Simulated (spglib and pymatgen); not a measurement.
Space group P6₃/mcm (No. 193); a = 5.8484 Å, b = 5.8484 Å, c = 14.4742 Å, α = 90.00°, β = 90.00°, γ = 120.00°

```json
[
 {"atom": "Nb", "site": "2a", "symmetry": "-62m", "x": "0.0000", "y": "0.0000", "z": "0.2500"},
 {"atom": "Nb", "site": "4c", "symmetry": "-6..", "x": "0.3333", "y": "0.6667", "z": "0.2500"},
 {"atom": "Sn", "site": "2b", "symmetry": "-3.m", "x": "0.0000", "y": "0.0000", "z": "0.0000"},
 {"atom": "S", "site": "12k", "symmetry": "..m", "x": "0.3350", "y": "0.3350", "z": "0.6422"}
]
```

The cell is strained by +2 % along [010]; perpendicular directions and fractional coordinates are kept.

Problem. Which space group has the crystal after this change?

Solution. Orthorhombic, point group mmm (order 8, from 24), Pearson symbol oS40. (No energy is implied.) Sites in one of the equivalent settings:

Space group Cmcm (No. 63); a = 10.1297 Å, b = 5.9654 Å, c = 14.4742 Å, α = β = γ = 90.00°

```tsv
atom	site	symmetry	x	y	z
Nb	4c	m2m	0.0000	0.0000	0.2500
Nb	8g	..m	0.3333	0.0000	0.2500
Sn	4a	2/m..	0.0000	0.0000	0.0000
S	16h	1	0.3325	0.3325	0.1423
S	8f	m..	0.0000	0.3350	0.1423
```

Structure: Materials Project mp-9407, relaxed with DFT. (spglib and pymatgen; tolerance 0.01 Å.)
